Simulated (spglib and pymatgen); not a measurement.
YbSi2: one structure

Space group P6/mmm (No. 191); a = 4.086 Å, b = 4.086 Å, c = 4.112 Å, α = 90.00°, β = 90.00°, γ = 120.00°

| atom | site | symmetry | x | y | z |
|---|---|---|---|---|---|
| Yb | 1a | 6/mmm | 0.0000 | 0.0000 | 0.0000 |
| Si | 2d | -6m2 | 0.3333 | 0.6667 | 0.5000 |

### Question
List the spots of the zero-order Laue zone for the beam along [001].

### Answer
one of each Friedel pair, out to 0.75 1/Å (kinematic intensities, thin crystal, no double diffraction; above 0.5 % of the strongest):

```tsv
hkl	g (1/Å)	d (Å)	I (%)
100	0.283	3.538	22
1 -1 0	0.283	3.538	22
010	0.283	3.538	22
2 -1 0	0.490	2.043	100
110	0.490	2.043	100
1 -2 0	0.490	2.043	100
200	0.565	1.769	11
2 -2 0	0.565	1.769	11
020	0.565	1.769	11
3 -1 0	0.748	1.337	8.1
3 -2 0	0.748	1.337	8.1
210	0.748	1.337	8.1
2 -3 0	0.748	1.337	8.1
120	0.748	1.337	8.1
1 -3 0	0.748	1.337	8.1
```

The structure is the DFT-relaxed one (GGA, GGA+U or r2SCAN) of Materials Project entry mp-1671. Analysis: spglib and pymatgen, 0.01 Å.
